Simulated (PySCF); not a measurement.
Gas-phase reaction: 4 SnH3Cl → 3 SnH2 + SnCl4 + 6 H

Computed with PySCF (xtb for GFN2) and rigid-rotor harmonic-oscillator thermochemistry at 1 bar. † marks an energy on the PBE0/def2-TZVP geometry and frequencies; other levels use their own. MP2 freezes the core. Open shells (unrestricted): H (multiplicity 2); the rest are closed-shell singlets. GFN2 has no spin-polarisation term. Sn: scalar-relativistic def2 core potential, no spin-orbit coupling. SnH3Cl, SnH2: computed as isolated molecules; such fragments, hydroxides, amides, oligomers or adducts are transient or little studied in the gas. MP2 isn't extrapolated to the basis-set limit; its ΔH°(298 K) is 1465.0 kJ in def2-SVP and 1510.5 kJ in def2-TZVPP. The harmonic model lacks anharmonicity and excited electronic states, which grow with temperature; levels with a mode under 35 cm⁻¹ are left out. Soft modes under 120 cm⁻¹ make the harmonic entropy rough for SnCl4.

| level | ΔE electronic, kJ | ΔH°(298 K), kJ | ΔS°(298 K), J/K | ΔG°(1000 K), kJ |
|---|---|---|---|---|
| BLYP/def2-TZVP† | 1579 | 1483 | 640 | 813 |
| GFN2-xTB | 1549 | 1466 | 648 | 792 |
| MP2/def2-TZVPP† | 1607 | 1511 | 640 | 841 |
| PBE/def2-TZVP† | 1594 | 1497 | 640 | 828 |
| PBE0/def2-SVP† | 1620 | 1523 | 640 | 853 |
| PBE0/def2-TZVP | 1634 | 1537 | 640 | 868 |
| r2SCAN/def2-TZVP† | 1669 | 1573 | 640 | 903 |
| ωB97X-V/def2-TZVP† | 1697 | 1600 | 640 | 931 |
ΔH° is lowest at GFN2-xTB and highest at ωB97X-V/def2-TZVP†. No reference value is set beside these.
